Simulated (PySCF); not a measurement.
All values below come from PBE-D3(BJ)/def2-TZVP // PBE-D3(BJ)/def2-SVP run with PySCF 2.14.0. Gas-phase values, no solvent. Excitations are Tamm–Dancoff values on a coarser integration grid. The basis has no diffuse functions, so Rydberg states are missing or too high.

Reference species (SMILES): `c1(C#N)sc2cccc([SiH3])c2c1` (neutral, multiplicity 1).

```json
{
  "HOMO–LUMO gap": "3.09 eV",
  "dipole_moment": "4.98 D",
  "T1 excitation (TDA)": "2.73 eV",
  "HOMO": "-6.14 eV"
}
```

After one change: the HOMO–LUMO gap rises by 0.37 eV; the dipole moment falls by 0.07 D; the T1 excitation (TDA) rises by 0.37 eV; the HOMO rises by 0.03 eV.

Problem. What was changed between the two runs? The new species is one of these.
A) `N#Cc1c([SiH3])ccc2sccc12`
B) `N#Cc1cc([SiH3])c2sccc2c1`
C) `N#Cc1cc([SiH3])c2ccsc2c1`
D) `N#Cc1ccc([SiH3])c2ccsc12`

Solution. B, `N#Cc1cc([SiH3])c2sccc2c1`
